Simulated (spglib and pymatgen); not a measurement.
The cell below is in an arbitrary setting: basis, origin, orientation and order of atoms are not standard.

```cif
data_B16Ru16Yb4
_chemical_formula_sum 'B16 Ru16 Yb4'
_space_group_name_H-M_alt 'P 1'
_space_group_IT_number 1
_cell_length_a 9.23403
_cell_length_b 15.20699
_cell_length_c 16.91628
_cell_angle_alpha 25.979
_cell_angle_beta 124.365
_cell_angle_gamma 145.429
loop_
_space_group_symop_operation_xyz
  'x, y, z'
loop_
_atom_site_label
_atom_site_type_symbol
_atom_site_fract_x
_atom_site_fract_y
_atom_site_fract_z
_atom_site_occupancy
B1 B 0.18014 0.57381 0.48948 1
B2 B 0.79046 0.99095 0.21484 1
B3 B 0.79046 0.82663 0.87916 1
B4 B 0.24118 0.69001 0.65380 1
B5 B 0.18014 0.16115 0.98948 1
B6 B 0.85150 0.33251 0.65380 1
B7 B 0.24118 0.85433 0.98948 1
B8 B 0.85150 0.51981 0.87916 1
B9 B 0.85150 0.74517 0.15380 1
B10 B 0.24118 0.94167 0.48948 1
B11 B 0.79046 0.90361 0.71484 1
B12 B 0.24118 0.77735 0.15380 1
B13 B 0.18014 0.34845 0.21484 1
B14 B 0.85150 0.10715 0.37916 1
B15 B 0.79046 0.73929 0.37916 1
B16 B 0.18014 0.93579 0.71484 1
Ru1 Ru 0.21136 0.21582 0.22047 1
Ru2 Ru 0.21136 0.08838 0.72047 1
Ru3 Ru 0.74798 0.53859 0.41601 1
Ru4 Ru 0.21136 0.48366 0.45263 1
Ru5 Ru 0.74798 0.91115 0.91601 1
Ru6 Ru 0.82028 0.46514 0.64817 1
Ru7 Ru 0.74798 0.73413 0.72047 1
Ru8 Ru 0.21136 0.35622 0.95263 1
Ru9 Ru 0.82028 0.32474 0.91601 1
Ru10 Ru 0.74798 0.10669 0.22047 1
Ru11 Ru 0.82028 0.19730 0.41601 1
Ru12 Ru 0.82028 0.59258 0.14817 1
Ru13 Ru 0.28366 0.76981 0.95263 1
Ru14 Ru 0.28366 0.14237 0.45263 1
Ru15 Ru 0.28366 0.94683 0.14817 1
Ru16 Ru 0.28366 0.57427 0.64817 1
Yb1 Yb 0.51582 0.96548 0.68432 1
Yb2 Yb 0.51582 0.21548 0.18432 1
Yb3 Yb 0.51582 0.71548 0.18432 1
Yb4 Yb 0.51582 0.46548 0.68432 1
```

### Question
Determine the space group and list the independent atoms.

### Answer
Tetragonal, point group 4/mmm, Pearson symbol tI72; the primitive cell holds 36 atoms. Sites, in one of the equivalent choices of origin:

Space group I4₁/acd, origin choice 1 (No. 142); a = b = 7.4100 Å, c = 15.2070 Å, α = β = γ = 90.00°

| atom | site | symmetry | x | y | z |
|---|---|---|---|---|---|
| Yb | 8b | 2.22 | 0.0000 | 0.0000 | 0.2500 |
| B | 32g | 1 | 0.1678 | 0.1373 | 0.0813 |
| Ru | 32g | 1 | 0.1161 | 0.3478 | 0.1887 |

The structure is the DFT-relaxed one (GGA, GGA+U or r2SCAN) of Materials Project entry mp-1200533. Analysis: spglib and pymatgen, 0.01 Å.
